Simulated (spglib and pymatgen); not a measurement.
Film: Er5Si3, P6₃/mcm (No. 193), a = b = 8.3221 Å, c = 6.2737 Å, α = β = 90.00°, γ = 120.00°.

Substrate: GaN, P6₃mc (No. 186), a = b = 3.1889 Å, c = 5.1924 Å, α = β = 90.00°, γ = 120.00°; face (001).

**Question.** How well do low-index faces of Er5Si3 match GaN (001)? Give a small common cell within about 3 % in length and 1 % in angle.

**Answer.** Several could match; the one computed here: lattice matching after Zur and McGill, cells up to 250 Å², about 3 % in length and 1 % in angle, strain as put on the film; geometry alone, chemistry at the interface ignored.

| film face | film meshes | substrate meshes | area (Å²) | side 1 (Å) | side 2 (Å) | angle (°) | strain 1 (%) | strain 2 (%) |
|---|---|---|---|---|---|---|---|---|
| (001) | 1 | 7 | 61.6 | 8.44 | 8.44 | 60.0 | +1.4 | +1.4 |
| (100) | 2 | 12 | 105.7 | 6.38 | 16.57 | 90.0 | +1.7 | -0.4 |
| (110) | none | – | – | – | – | – | – | – |
| (101) | none | – | – | – | – | – | – | – |

GaN: Structure: Materials Project mp-804, relaxed with DFT.

Coordinates from mp-31167 of the Materials Project (computed, not measured). (spglib and pymatgen; tolerance 0.01 Å.)
